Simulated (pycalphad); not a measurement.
Effect of Zn content in Mg-Zn

All values are pycalphad results on the COST 507 light-alloy database (1999) (1 atm), not direct measurements. These are 1990s assessments: newer ones move some temperatures and phases. Amounts are mole fractions of atoms.

| alloy | liquidus (K) | first solid | solidus (K) | phases at 450 K |
|---|---|---|---|---|
| Mg-5.38Zn (wt.%) | 907 | HCP_A3 | 719 | HCP_A3 0.98, MGZN 0.02 |
| Mg-10.38Zn (wt.%) | 890 | HCP_A3 | 614 | HCP_A3 0.94, MGZN 0.06 |
| Mg-15.1Zn (wt.%) | 872 | HCP_A3 | 614 | HCP_A3 0.90, MGZN 0.10 |
| Mg-19.52Zn (wt.%) | [?] | HCP_A3 | 614 | [?] |
| Mg-27.58Zn (wt.%) | 815 | HCP_A3 | 614 | HCP_A3 0.78, MGZN 0.22 |
| Mg-34.77Zn (wt.%) | 773 | HCP_A3 | 614 | HCP_A3 0.69, MGZN 0.31 |

Question: Fill in the missing entries.

Answer: 
- Mg-19.52Zn (wt.%), liquidus (K): 854
- Mg-19.52Zn (wt.%), phases at 450 K: HCP_A3 0.86, MGZN 0.14

Database names, with the compositions (at.%) that they take in these runs: MGZN: Zn 52 Mg 48. HCP_A3 is hcp.
